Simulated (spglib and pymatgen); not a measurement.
A powder of NdB₂Ru₃ is hexagonal.

Simulated powder pattern, Cu Kα1, λ = 1.54056 Å (kinematic, ideal powder, no thermal factors, no anomalous dispersion; the 18 strongest lines at most, above 1 %, up to 2θ = 90°):

| 2θ (°) | I/Imax (%) |
|---|---|
| 18.37 | 2.2 |
| 29.27 | 7.4 |
| 32.11 | 2.4 |
| 34.78 | 69 |
| 37.24 | 100 |
| 44.00 | 43 |
| 48.06 | 14 |
| 58.97 | 29 |
| 60.70 | 8.4 |
| 65.58 | 12 |
| 67.16 | 18 |
| 73.42 | 26 |
| 74.90 | 2.7 |
| 77.90 | 13 |
| 79.38 | 11 |
| 86.76 | 2.4 |

Task: Assign Miller indices and find the cell.

Result: Centring P, a = 5.571 Å, b = 5.571 Å, c = 3.049 Å, α = 90.00°, β = 90.00°, γ = 120.00°. Lines: 18.37° (1 0 -1 0), 29.27° (0001), 32.11° (1 1 -2 0), 34.78° (1 0 -1 1), 37.24° (2 0 -2 0), 44.00° (1 1 -2 1), 48.06° (2 0 -2 1), 58.97° (2 1 -3 1), 60.70° (0002), 65.58° (3 0 -3 1), 67.16° (2 2 -4 0), 73.42° (2 0 -2 2), 74.90° (2 2 -4 1), 77.90° (3 1 -4 1), 79.38° (4 0 -4 0), 86.76° (4 0 -4 1). The structure behind the pattern has space group P6/mmm (No. 191); the lines alone need not fix it.

Coordinates from mp-7099 of the Materials Project (computed, not measured). Analysis: spglib and pymatgen, 0.01 Å.
